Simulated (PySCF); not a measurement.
C₅H₂O₅. Atoms are numbered in the order given.

```xyz
12

O      2.4691    -0.3319     0.0000
C      1.2868    -0.0840     0.0000
C      0.2206    -1.0973     0.0000
O      0.4941    -2.4044     0.0000
C     -1.0262    -0.5416     0.0000
O     -2.2031    -1.1564     0.0000
C     -0.9382     0.9458     0.0000
O     -1.8426     1.7348     0.0000
C      0.5724     1.2751     0.0000
O      1.0717     2.3611     0.0000
H      1.4621    -2.4982     0.0000
H     -2.0679    -2.1152     0.0000
```

Coordinates come from a ωB97X-D3(BJ)/def2-SVP optimisation. One conformer was computed; it need not be the lowest.

Level of theory: KT2/pcSseg-1 in PySCF.

GIAO shieldings, no solvent; atoms listed in one row are averaged. δ = σ(ref) − σ: ¹⁷O against H2O (σ = 330.4 ppm); ¹³C against TMS (σ = 185.1 ppm); ¹H against TMS (σ = 31.47 ppm), references at their B3LYP-D3(BJ)/def2-TZVP geometries, non-relativistic.

Computed chemical shifts:
| nucleus | atoms | count | δ (ppm) |
|---|---|---|---|
| ¹⁷O | O10 | 1 | 676.2 |
| ¹⁷O | O8 | 1 | 599.2 |
| ¹⁷O | O1 | 1 | 540.0 |
| ¹⁷O | O6 | 1 | 129.1 |
| ¹⁷O | O4 | 1 | 96.8 |
| ¹³C | C9 | 1 | 185.5 |
| ¹³C | C2 | 1 | 173.8 |
| ¹³C | C7 | 1 | 171.3 |
| ¹³C | C5 | 1 | 152.3 |
| ¹³C | C3 | 1 | 151.3 |
| ¹H | H11 | 1 | 6.09 |
| ¹H | H12 | 1 | 4.98 |
